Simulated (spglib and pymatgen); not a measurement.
## Lu₄CdNi: one structure

```
Lu4CdNi
1.0
    0.00000     6.55694     6.55694
    6.55694     0.00000     6.55694
    6.55694     6.55694     0.00000
Lu Cd Ni
16 4 4
Direct
  0.90161   0.29517   0.90161
  0.90161   0.90161   0.29517
  0.90161   0.90161   0.90161
  0.29517   0.90161   0.90161
  0.06158   0.43842   0.43842
  0.06158   0.06158   0.43842
  0.43842   0.06158   0.06158
  0.43842   0.43842   0.06158
  0.43842   0.06158   0.43842
  0.06158   0.43842   0.06158
  0.68727   0.31273   0.31273
  0.68727   0.68727   0.31273
  0.31273   0.68727   0.68727
  0.31273   0.31273   0.68727
  0.31273   0.68727   0.31273
  0.68727   0.31273   0.68727
  0.66898   0.99306   0.66898
  0.66898   0.66898   0.99306
  0.66898   0.66898   0.66898
  0.99306   0.66898   0.66898
  0.10758   0.67726   0.10758
  0.10758   0.10758   0.67726
  0.10758   0.10758   0.10758
  0.67726   0.10758   0.10758
```

**Question.** Give the reciprocal lattice vectors (with 2π) and the volume of the Brillouin zone.

**Answer.** rows in 1/Å:
```
-0.4791   0.4791   0.4791
 0.4791  -0.4791   0.4791
 0.4791   0.4791  -0.4791
```

Zone volume 0.4400 Å⁻³.

**Question.** How many irreducible k-points remain of a Γ-centred 6×6×6 mesh, with time reversal?

**Answer.** 16 of 216.

**Question.** Which high-symmetry points and path would a band plot use?

**Answer.** One answer among several that fit: the path of Hinuma et al. (seekpath, lattice type cF2): Γ–X, X–U, K–Γ, Γ–L, L–W, W–X.

```json
[
 {"point": "Γ", "k1": "0.0000", "k2": "0.0000", "k3": "0.0000"},
 {"point": "X", "k1": "0.5000", "k2": "0.0000", "k3": "0.5000"},
 {"point": "U", "k1": "0.6250", "k2": "0.2500", "k3": "0.6250"},
 {"point": "K", "k1": "0.3750", "k2": "0.3750", "k3": "0.7500"},
 {"point": "L", "k1": "0.5000", "k2": "0.5000", "k3": "0.5000"},
 {"point": "W", "k1": "0.5000", "k2": "0.2500", "k3": "0.7500"}
]
```

Structure: Materials Project mp-1210662, relaxed with DFT. Worked out with spglib and pymatgen to 0.01 Å.
